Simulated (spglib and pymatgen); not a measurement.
Space group Amm2 (No. 38); a = 5.018 Å, b = 9.279 Å, c = 5.387 Å, α = β = γ = 90.00°

```csv
atom,site,symmetry,x,y,z
Li,2a,mm2,0.0000,0.0000,0.3337
Li,4e,m..,0.5000,0.3333,0.0008
Mg,4d,m..,0.0000,0.3314,0.3296
Mg,2b,mm2,0.5000,0.5000,0.5055
```

**Question.** Do the factor-group analysis of the Γ-point phonons.

**Answer.** Point group mm2, 6 atoms in the primitive cell, 18 modes. Γ = 6A1 + 2A2 + 4B1 + 6B2. Acoustic: A1 + B1 + B2. IR active: 5A1 + 3B1 + 5B2. Raman active: 5A1 + 2A2 + 3B1 + 5B2. Silent: none. (Labels as in phonopy's character tables, standard setting.)…

Coordinates from mp-1094594 of the Materials Project (computed, not measured). By spglib and pymatgen, symprec 0.01 Å.
